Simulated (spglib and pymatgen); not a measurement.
# Ho(Ge2Rh3)2 in P-6m2

```cif
data_Ge4HoRh6
_chemical_formula_sum 'Ho1 Ge4 Rh6'
_space_group_name_H-M_alt 'P-6m2'
_space_group_IT_number 187
_space_group_name_Hall 'P -6 2'
_cell_length_a 7.15256
_cell_length_b 7.15256
_cell_length_c 3.80931
_cell_angle_alpha 90.000
_cell_angle_beta 90.000
_cell_angle_gamma 120.000
loop_
_atom_site_label
_atom_site_type_symbol
_atom_site_symmetry_multiplicity
_atom_site_Wyckoff_symbol
_atom_site_fract_x
_atom_site_fract_y
_atom_site_fract_z
_atom_site_occupancy
Ho1 Ho 1 a 0.00000 0.00000 0.00000 1
Ge1 Ge 3 k 0.39324 0.19662 0.50000 1
Ge2 Ge 1 c 0.33333 0.66667 0.00000 1
Rh1 Rh 3 j 0.53332 0.06664 0.00000 1
Rh2 Rh 3 k 0.19842 0.39684 0.50000 1
```

Q: Do the factor-group analysis of the Γ-point phonons.

A: Point group -6m2, 11 atoms in the primitive cell, 33 modes. Γ = 3A1' + 3A2' + 8E' + 5A2'' + 3E''. Acoustic: E' + A2''. IR active: 7E' + 4A2''. Raman active: 3A1' + 7E' + 3E''. Silent: 3A2'. (Labels as in phonopy's character tables, standard setting.)

Structure: Materials Project mp-1095528, relaxed with DFT. Worked out with spglib and pymatgen to 0.01 Å.
